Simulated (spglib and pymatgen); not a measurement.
EuB$_{4}$O$_{7}$ in Pmn2₁

Space group Pmn2₁ (No. 31); a = 10.7268 Å, b = 4.4317 Å, c = 4.2393 Å, α = β = γ = 90.00°

| atom | site | symmetry | x | y | z |
|---|---|---|---|---|---|
| Eu | 2a | m.. | 0.0000 | 0.7886 | 0.0042 |
| B | 4b | 1 | 0.2488 | 0.1780 | 0.0073 |
| B | 4b | 1 | 0.1216 | 0.3259 | 0.5311 |
| O | 4b | 1 | 0.1417 | 0.6428 | 0.4596 |
| O | 4b | 1 | 0.1353 | 0.2732 | 0.8674 |
| O | 4b | 1 | 0.2223 | 0.1320 | 0.3639 |
| O | 2a | m.. | 0.0000 | 0.2279 | 0.4242 |

In the conventional cell, repeated periodically, the Eu atom at (0.0000, 0.7886, 0.0042) of the first cell is removed; no atom relaxes.

What space group results, and how do the sites split?

Monoclinic, point group m (order 2, from 4), Pearson symbol mP23. Geometry alone; nothing is said of energy. Sites in one of the equivalent settings:

Space group Pm (No. 6); a = 4.239 Å, b = 10.727 Å, c = 4.432 Å, α = 90.00°, β = 90.00°, γ = 90.00°

| atom | site | symmetry | x | y | z |
|---|---|---|---|---|---|
| Eu | 1b | m | 0.4958 | 0.5000 | 0.7886 |
| B | 2c | 1 | 0.4927 | 0.2512 | 0.1780 |
| B | 2c | 1 | 0.9927 | 0.2488 | 0.8220 |
| B | 2c | 1 | 0.4689 | 0.1216 | 0.6741 |
| B | 2c | 1 | 0.9689 | 0.3784 | 0.3259 |
| O | 2c | 1 | 0.5404 | 0.1417 | 0.3572 |
| O | 2c | 1 | 0.0404 | 0.3583 | 0.6428 |
| O | 2c | 1 | 0.6326 | 0.3647 | 0.2732 |
| O | 2c | 1 | 0.1326 | 0.1353 | 0.7268 |
| O | 2c | 1 | 0.1361 | 0.2777 | 0.1320 |
| O | 2c | 1 | 0.6361 | 0.2223 | 0.8680 |
| O | 1b | m | 0.0758 | 0.5000 | 0.2279 |
| O | 1a | m | 0.5758 | 0.0000 | 0.7721 |

The structure is the DFT-relaxed one (GGA, GGA+U or r2SCAN) of Materials Project entry mp-8109. Analysis: spglib and pymatgen, 0.01 Å.
